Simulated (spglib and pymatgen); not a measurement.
Simulated powder pattern, Cu Kα, λ = 1.54184 Å (kinematic, ideal powder, no thermal factors, no anomalous dispersion; the 14 strongest lines at most, above 1 %, up to 2θ = 90°):

| 2θ (°) | I/Imax (%) |
|---|---|
| 12.09 | 58 |
| 12.46 | 58 |
| 16.88 | 39 |
| 17.88 | 54 |
| 27.27 | 60 |
| 28.04 | 61 |
| 33.83 | 100 |
| 34.11 | 51 |
| 34.15 | 34 |
| 34.23 | 40 |
| 34.50 | 93 |
| 36.83 | 33 |
| 37.98 | 30 |
| 55.94 | 32 |

Task: Pick the candidate that matches the pattern.
(A) KHO, Cmc2₁ (No. 36), a = 3.9181 Å, b = 10.3626 Å, c = 3.9730 Å, α = β = γ = 90.00°
(B) Na4IrO4, I4/m (No. 87), a = b = 7.0816 Å, c = 4.6977 Å, α = β = γ = 90.00°
(C) K(IrO2)4, I4/m (No. 87), a = b = 10.0881 Å, c = 3.2134 Å, α = β = γ = 90.00°
(D) K(IrO2)4, C2/m (No. 12), a = 14.2361 Å, b = 3.2087 Å, c = 9.9253 Å, α = γ = 90.00°, β = 132.46°

Result: D, K(IrO2)4, C2/m (No. 12), a = 14.2361 Å, b = 3.2087 Å, c = 9.9253 Å, α = γ = 90.00°, β = 132.46°

Other candidates: KHO, DFT-relaxed, Materials Project mp-626785; K(IrO2)4, DFT-relaxed, Materials Project mp-1103777; Na4IrO4, DFT-relaxed, Materials Project mp-28698.

Coordinates from mp-30546 of the Materials Project (computed, not measured). (spglib and pymatgen; tolerance 0.01 Å.)
